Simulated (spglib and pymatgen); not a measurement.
Simulated powder pattern, Cu Kα, λ = 1.54184 Å (kinematic, ideal powder, no thermal factors, no anomalous dispersion; the 14 strongest lines at most, above 1 %, up to 2θ = 90°):

```json
[
 {"2θ (°)": "8.94", "I/Imax (%)": "31"},
 {"2θ (°)": "27.43", "I/Imax (%)": "100"},
 {"2θ (°)": "31.66", "I/Imax (%)": "67"},
 {"2θ (°)": "34.53", "I/Imax (%)": "35"},
 {"2θ (°)": "36.31", "I/Imax (%)": "29"},
 {"2θ (°)": "37.77", "I/Imax (%)": "58"},
 {"2θ (°)": "45.64", "I/Imax (%)": "68"},
 {"2θ (°)": "53.40", "I/Imax (%)": "18"},
 {"2θ (°)": "54.08", "I/Imax (%)": "15"},
 {"2θ (°)": "56.61", "I/Imax (%)": "13"},
 {"2θ (°)": "59.67", "I/Imax (%)": "39"},
 {"2θ (°)": "60.69", "I/Imax (%)": "14"},
 {"2θ (°)": "73.39", "I/Imax (%)": "12"},
 {"2θ (°)": "79.12", "I/Imax (%)": "13"}
]
```

Question: Pick the candidate that matches the pattern.
(A) Tb(ZnP)3, P6₃/mmc (No. 194), a = b = 3.9753 Å, c = 19.7909 Å, α = β = 90.00°, γ = 120.00°
(B) TbZnGe, P6₃/mmc (No. 194), a = b = 4.1945 Å, c = 15.8639 Å, α = β = 90.00°, γ = 120.00°
(C) Tb2ZnNi2, Immm (No. 71), a = 4.2348 Å, b = 5.3179 Å, c = 8.0696 Å, α = β = γ = 90.00°
(D) TbZnSi, P-6m2 (No. 187), a = b = 4.0857 Å, c = 4.0774 Å, α = β = 90.00°, γ = 120.00°

Answer: A, Tb(ZnP)3, P6₃/mmc (No. 194), a = b = 3.9753 Å, c = 19.7909 Å, α = β = 90.00°, γ = 120.00°

Other candidates: Tb2ZnNi2, DFT-relaxed, Materials Project mp-13535; TbZnSi, DFT-relaxed, Materials Project mp-1217402; TbZnGe, DFT-relaxed, Materials Project mp-1208296.

Structure: Materials Project mp-1208551, relaxed with DFT. Worked out with spglib and pymatgen to 0.01 Å.
